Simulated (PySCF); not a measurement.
C2H8GeMg. Atoms are numbered in the order given.

```xyz
12

Mg     0.5036    -0.5671    -0.2520
C      1.6887    -1.8919    -1.3940
C      1.5865    -1.7472    -2.9226
H      1.4261    -2.9260    -1.0992
H      2.7422    -1.7675    -1.0776
H      1.8859    -0.7415    -3.2663
H      0.5577    -1.9110    -3.2883
H      2.2290    -2.4667    -3.4638
Ge    -0.9562     1.0645     1.1456
H     -1.0009     0.7334     2.6641
H     -0.4885     2.5460     1.0840
H     -2.4490     1.1091     0.7132
```

Geometry: B3LYP-D3(BJ)/def2-SVP. The structure was generated by enumeration; whether it is a known compound was not checked. One conformer was computed; it need not be the lowest.

The numbers are results of B3LYP-D3(BJ)/def2-SVP in PySCF 2.14.0, not measurements.

Frequencies are harmonic and unscaled.

A small imaginary wavenumber (i) marks a very flat motion, where grid noise or a shallow saddle decides the sign.

### Question
Give all harmonic wavenumbers and intensities. (The exact figures need the calculation; the answer reports its results.)

### Answer

| mode | ν (cm⁻¹) | IR (km/mol) | Raman (Å⁴/amu) | depolarisation | moving atoms (share of kinetic energy) |
|---|---|---|---|---|---|
| 1 | 20i | 0.0 | 0.0 | – | H 88 %, C 10 % |
| 2 | 62 | 6.1 | 0.6 | 0.62 | Mg 44 %, C 28 %, H 19 %, Ge 9 % |
| 3 | 86 | 12.1 | 0.1 | 0.75 | Mg 54 %, H 34 %, C 8 % |
| 4 | 182 | 13.9 | 16.0 | 0.20 | C 42 %, Mg 22 %, Ge 19 %, H 17 % |
| 5 | 219 | 7.0 | 1.5 | 0.75 | H 83 %, C 11 % |
| 6 | 253 | 13.3 | 31.9 | 0.19 | C 33 %, Mg 29 %, H 21 %, Ge 17 % |
| 7 | 334 | 0.6 | 1.1 | 0.75 | H 90 % |
| 8 | 342 | 0.7 | 0.6 | 0.54 | H 82 %, Mg 11 % |
| 9 | 531 | 46.0 | 12.5 | 0.23 | Mg 52 %, C 35 %, H 12 % |
| 10 | 543 | 35.8 | 5.9 | 0.75 | H 80 %, C 17 % |
| 11 | 799 | 297.7 | 8.7 | 0.38 | H 97 % |
| 12 | 895 | 31.6 | 18.4 | 0.75 | H 99 % |
| 13 | 895 | 35.5 | 20.8 | 0.75 | H 99 % |
| 14 | 908 | 10.0 | 4.5 | 0.75 | H 94 % |
| 15 | 943 | 8.2 | 15.9 | 0.30 | H 90 %, C 10 % |
| 16 | 1005 | 12.6 | 20.5 | 0.64 | C 82 %, H 18 % |
| 17 | 1170 | 19.9 | 122.0 | 0.22 | H 66 %, C 34 % |
| 18 | 1241 | 3.5 | 1.1 | 0.75 | H 76 %, C 24 % |
| 19 | 1394 | 13.8 | 9.3 | 0.69 | H 83 %, C 17 % |
| 20 | 1430 | 0.1 | 16.4 | 0.70 | H 91 %, C 9 % |
| 21 | 1470 | 1.1 | 15.4 | 0.74 | H 96 % |
| 22 | 1484 | 4.9 | 23.2 | 0.75 | H 97 % |
| 23 | 2056 | 148.8 | 345.8 | 0.00 | H 99 % |
| 24 | 2062 | 154.9 | 199.4 | 0.75 | H 98 % |
| 25 | 2062 | 155.2 | 199.3 | 0.75 | H 98 % |
| 26 | 2990 | 61.2 | 144.6 | 0.40 | H 96 % |
| 27 | 2996 | 44.5 | 221.3 | 0.03 | H 95 % |
| 28 | 3033 | 11.6 | 149.2 | 0.75 | H 91 %, C 9 % |
| 29 | 3053 | 37.5 | 158.3 | 0.65 | H 91 %, C 9 % |
| 30 | 3074 | 45.0 | 39.6 | 0.75 | H 91 %, C 9 % |
